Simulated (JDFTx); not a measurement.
An input for JDFTx (a modified build) (CaPb(001), CANDLE, water, 1 M NaCl; bohr, hartree) and the course of its log:

```
lattice \
  6.7399727851 0.0000000000 0.0000000000 \
  0.0000000000 6.7399727851 0.0000000000 \
  0.0000000000 0.0000000000 38.9283581673
coords-type Lattice
ion Ca 0.0000000000 0.0000000000 -0.1088350673 0
ion Ca 0.0000000000 0.0000000000 0.1088350673 0
ion Pb 0.5000000000 0.5000000000 0.0000000000 0
ion-species pseudo/ca_pbe_v1.upf
ion-species pseudo/pb_pbe_v1.upf
elec-cutoff 20 100
elec-ex-corr gga-PBE
coulomb-interaction Slab 001
coulomb-truncation-embed 0 0 0
kpoint-folding 6 6 1
elec-smearing Fermi 0.01
elec-n-bands 26
target-mu -0.102531
electronic-scf nIterations 100 energyDiffThreshold 1e-07
fluid LinearPCM
pcm-variant CANDLE
fluid-solvent H2O
fluid-cation Na+ 1
fluid-anion Cl- 1
fluid-minimize nIterations 400 knormThreshold 1e-12
wavefunction read f0.wfns
elec-initial-eigenvals f0.eigenvals
elec-initial-fillings read f0.fillings
fluid-initial-state f0.fluidState
dump-name f0_u2.$VAR
dump End State Ecomponents EigStats BandEigs Forces ElecDensity IonicPositions Fillings Kpoints Dtot FluidDebug BoundCharge FluidDensity
```

```
[one cycle in 5 is shown, and the last three; fluid-solver lines are left out]
	FillingsUpdate:  mu: -0.102531000  nElectrons: 33.624235
SCF: Cycle:  0   G: -131.325254324532551   dG: +2.366e-02   |Residual|: 1.447e-02   |deigs|: 3.761e-06
	FillingsUpdate:  mu: -0.102531000  nElectrons: 33.940721
SCF: Cycle:  5   G: -131.349061744778822   dG: -8.091e-06   |Residual|: 1.974e-03   |deigs|: 2.937e-05
	FillingsUpdate:  mu: -0.102531000  nElectrons: 33.897724
SCF: Cycle: 10   G: -131.346736842953163   dG: +1.618e-04   |Residual|: 4.957e-03   |deigs|: 7.402e-05
	FillingsUpdate:  mu: -0.102531000  nElectrons: 34.059147
SCF: Cycle: 15   G: -131.348662992395447   dG: -4.344e-04   |Residual|: 8.783e-04   |deigs|: 8.781e-04
	FillingsUpdate:  mu: -0.102531000  nElectrons: 34.239402
SCF: Cycle: 20   G: -131.348350271847551   dG: +7.313e-05   |Residual|: 9.866e-04   |deigs|: 6.222e-04
	FillingsUpdate:  mu: -0.102531000  nElectrons: 34.261404
SCF: Cycle: 25   G: -131.348185866330908   dG: +2.604e-05   |Residual|: 1.526e-03   |deigs|: 6.926e-05
	FillingsUpdate:  mu: -0.102531000  nElectrons: 34.194136
SCF: Cycle: 30   G: -131.348421304598816   dG: -1.021e-06   |Residual|: 7.200e-04   |deigs|: 3.461e-04
	FillingsUpdate:  mu: -0.102531000  nElectrons: 34.274946
SCF: Cycle: 35   G: -131.347222010538928   dG: +1.127e-03   |Residual|: 6.251e-03   |deigs|: 2.377e-03
	FillingsUpdate:  mu: -0.102531000  nElectrons: 34.091182
SCF: Cycle: 40   G: -131.348553164698870   dG: -3.934e-06   |Residual|: 1.141e-03   |deigs|: 7.594e-05
	FillingsUpdate:  mu: -0.102531000  nElectrons: 34.099843
SCF: Cycle: 45   G: -131.348535597350775   dG: -3.720e-06   |Residual|: 1.236e-03   |deigs|: 1.128e-05
	FillingsUpdate:  mu: -0.102531000  nElectrons: 34.157321
SCF: Cycle: 50   G: -131.342455976212676   dG: +3.529e-05   |Residual|: 7.399e-03   |deigs|: 2.068e-04
	FillingsUpdate:  mu: -0.102531000  nElectrons: 34.045093
SCF: Cycle: 55   G: -131.343797843545019   dG: -5.929e-03   |Residual|: 7.224e-03   |deigs|: 1.130e-03
	FillingsUpdate:  mu: -0.102531000  nElectrons: 34.059091
SCF: Cycle: 60   G: -131.348453209110232   dG: -6.041e-04   |Residual|: 2.100e-03   |deigs|: 6.221e-04
	FillingsUpdate:  mu: -0.102531000  nElectrons: 34.356740
SCF: Cycle: 65   G: -131.348130532428797   dG: -9.759e-04   |Residual|: 6.353e-03   |deigs|: 1.971e-03
	FillingsUpdate:  mu: -0.102531000  nElectrons: 34.244053
SCF: Cycle: 70   G: -131.348377029487125   dG: -3.531e-06   |Residual|: 1.032e-03   |deigs|: 1.249e-04
	FillingsUpdate:  mu: -0.102531000  nElectrons: 34.160620
SCF: Cycle: 75   G: -131.348430238262949   dG: +9.144e-06   |Residual|: 1.164e-03   |deigs|: 6.114e-04
	FillingsUpdate:  mu: -0.102531000  nElectrons: 34.085769
SCF: Cycle: 80   G: -131.347873980612889   dG: -1.376e-03   |Residual|: 2.968e-03   |deigs|: 6.638e-04
	FillingsUpdate:  mu: -0.102531000  nElectrons: 34.009931
SCF: Cycle: 85   G: -131.346632317673993   dG: +2.501e-03   |Residual|: 5.494e-03   |deigs|: 1.030e-03
	FillingsUpdate:  mu: -0.102531000  nElectrons: 34.430726
SCF: Cycle: 90   G: -131.346304987297344   dG: -2.837e-04   |Residual|: 5.932e-03   |deigs|: 9.142e-04
	FillingsUpdate:  mu: -0.102531000  nElectrons: 33.964596
SCF: Cycle: 95   G: -131.346629637660641   dG: +7.768e-04   |Residual|: 4.300e-03   |deigs|: 5.201e-04
	FillingsUpdate:  mu: -0.102531000  nElectrons: 34.246482
SCF: Cycle: 97   G: -131.348317245954661   dG: +6.753e-05   |Residual|: 1.236e-03   |deigs|: 2.452e-04
	FillingsUpdate:  mu: -0.102531000  nElectrons: 34.246491
SCF: Cycle: 98   G: -131.348343523811195   dG: -2.628e-05   |Residual|: 1.140e-03   |deigs|: 9.437e-05
	FillingsUpdate:  mu: -0.102531000  nElectrons: 34.231745
SCF: Cycle: 99   G: -131.348387848146587   dG: -4.432e-05   |Residual|: 9.492e-04   |deigs|: 1.782e-04
SCF: None of the convergence criteria satisfied after 100 iterations.
IonicMinimize: Iter:   0  G: -131.348387848146587  |grad|_K:  0.000e+00
IonicMinimize: Converged (|grad|_K<1.000000e-04).
```

This run gave no converged result. The electronic loop ended without meeting its threshold, so the last energy, electron count and forces aren't results.
